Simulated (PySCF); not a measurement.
Gas-phase reaction: 2 ZrCl4 + HO2 + 3 HCl ⇌ 2 ZrCl4.H2O + 3 Cl

Computed with PySCF and rigid-rotor harmonic-oscillator thermochemistry at 1 bar. † marks an energy on the PBE0/def2-TZVP geometry and frequencies. MP2 freezes the core. Open shells (unrestricted): HO2 (multiplicity 2), Cl (multiplicity 2); the rest are closed-shell singlets. Spin-orbit splitting is ignored; it lowers the true energy and changes the entropy of Cl. B3LYP is the form with VWN-RPA correlation. Zr: scalar-relativistic def2 core potential, no spin-orbit coupling. Adducts (ZrCl4.H2O) have no counterpoise correction, and HF, PBE, BLYP, B3LYP and PBE0 lack dispersion. ZrCl4.H2O: computed as isolated molecules; such fragments, hydroxides, amides, oligomers or adducts are transient or little studied in the gas. MP2 isn't extrapolated to the basis-set limit.

| level | ΔH°(298 K), kJ |
|---|---|
| B3LYP/def2-TZVP† | ___ |
| MP2/def2-SVP† | -63 |
| MP2/def2-TZVPP† | -6 |
| PBE0/def2-QZVP† | 77 |
| ωB97M-V/def2-TZVP† | ___ |

Problem. Some entries are withheld; supply them.

Solution. 
- B3LYP/def2-TZVP†, ΔH°(298 K), kJ: 72
- ωB97M-V/def2-TZVP†, ΔH°(298 K), kJ: 46
